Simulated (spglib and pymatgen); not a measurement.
```cif
data_K2Na2Nd2O10Ta2
_chemical_formula_sum 'K2 Na2 Nd2 Ta2 O10'
_space_group_name_H-M_alt 'P4/nmm :1'
_space_group_IT_number 129
_space_group_name_Hall 'P 4ab 2ab -1ab'
_cell_length_a 5.79221
_cell_length_b 5.79221
_cell_length_c 8.33772
_cell_angle_alpha 90.000
_cell_angle_beta 90.000
_cell_angle_gamma 90.000
loop_
_space_group_symop_operation_xyz
  'x, y, z'
  '-y+1/2, x+1/2, z'
  '-x, -y, z'
  'y+1/2, -x+1/2, z'
  'x+1/2, -y+1/2, -z'
  '-y, -x, -z'
  '-x+1/2, y+1/2, -z'
  'y, x, -z'
  '-x+1/2, -y+1/2, -z'
  'y, -x, -z'
  'x+1/2, y+1/2, -z'
  '-y, x, -z'
  '-x, y, z'
  'y+1/2, x+1/2, z'
  'x, -y, z'
  '-y+1/2, -x+1/2, z'
loop_
_atom_site_label
_atom_site_type_symbol
_atom_site_symmetry_multiplicity
_atom_site_Wyckoff_symbol
_atom_site_fract_x
_atom_site_fract_y
_atom_site_fract_z
_atom_site_occupancy
K1 K 2 a 0.00000 0.00000 0.00000 1
Na1 Na 2 c 0.00000 0.50000 0.24072 1
Nd1 Nd 2 b 0.50000 0.50000 0.50000 1
Ta1 Ta 2 c 0.50000 0.00000 0.25734 1
O1 O 2 c 0.50000 0.00000 0.03444 1
O2 O 8 j 0.27001 0.22999 0.32852 1
```

Problem. How many optical modes are there at Γ, of which symmetry, and which show in IR and Raman spectra?

Solution. Point group 4/mmm, 18 atoms in the primitive cell, 54 modes. Γ = 5A1g + A2g + 3B1g + 2B2g + 8Eg + A1u + 7A2u + 2B1u + B2u + 8Eu. Acoustic: A2u + Eu. IR active: 6A2u + 7Eu. Raman active: 5A1g + 3B1g + 2B2g + 8Eg. Silent: A2g + A1u + 2B1u + B2u. (Labels as in phonopy's character tables, standard setting.)

Structure: Materials Project mp-861607, relaxed with DFT. Worked out with spglib and pymatgen to 0.01 Å.
